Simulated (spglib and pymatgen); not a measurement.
Space group I4/mmm (No. 139); a = 4.1453 Å, b = 4.1453 Å, c = 9.8173 Å, α = 90.00°, β = 90.00°, γ = 90.00°

| atom | site | symmetry | x | y | z |
|---|---|---|---|---|---|
| Pr | 2a | 4/mmm | 0.0000 | 0.0000 | 0.0000 |
| Ni | 4d | -4m2 | 0.0000 | 0.5000 | 0.2500 |
| Ge | 4e | 4mm | 0.0000 | 0.0000 | 0.3655 |

Q: Describe the stacking of atomic layers parallel to (110) and the surface mesh of an ideal cut.

A: Surface mesh 5.717 Å × 5.717 Å, angle 118.3°, area 28.78 Å². The stacking repeats (up to a lateral shift) every 2.931 Å. Layers (atoms within 0.1 Å grouped), per mesh:

```json
[
 {"layer": "1", "height (Å)": "0.00", "atoms": "Ni2", "gap to next (Å)": "1.47"},
 {"layer": "2", "height (Å)": "1.47", "atoms": "Ge2 Pr", "gap to next (Å)": "1.47"}
]
```

Structure: Materials Project mp-5819, relaxed with DFT. (spglib and pymatgen; tolerance 0.01 Å.)
